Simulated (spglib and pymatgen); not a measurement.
Space group Fd-3m, origin choice 1 (No. 227); a = b = c = 12.287 Å, α = β = γ = 90.00°

| atom | site | symmetry | x | y | z |
|---|---|---|---|---|---|
| Hf | 16c | .-3m | 0.1250 | 0.1250 | 0.1250 |
| Hf | 48f | 2.mm | 0.0000 | 0.0000 | 0.3104 |
| Os | 32e | .3m | 0.3395 | 0.3395 | 0.3395 |

Problem. What layers does a cut along (001) meet, and what is the surface unit cell?

Solution. Surface mesh 8.688 Å × 8.688 Å, angle 90.0°, area 75.49 Å². The stacking repeats (up to a lateral shift) every 6.144 Å. Layers (atoms within 0.1 Å grouped), per mesh:

| layer | height (Å) | atoms | gap to next (Å) |
|---|---|---|---|
| 1 | 0.00 | Hf | 0.36 |
| 2 | 0.36 | Os2 | 0.44 |
| 3 | 0.79 | Hf2 | 0.44 |
| 4 | 1.23 | Os2 | 0.36 |
| 5 | 1.59 | Hf | 0.74 |
| 6 | 2.33 | Hf4 | 0.74 |
| 7 | 3.07 | Hf | 0.36 |
| 8 | 3.43 | Os2 | 0.44 |
| 9 | 3.87 | Hf2 | 0.44 |
| 10 | 4.30 | Os2 | 0.36 |
| 11 | 4.66 | Hf | 0.74 |
| 12 | 5.40 | Hf4 | 0.74 |

The structure is the DFT-relaxed one (GGA, GGA+U or r2SCAN) of Materials Project entry mp-1191415. Analysis: spglib and pymatgen, 0.01 Å.
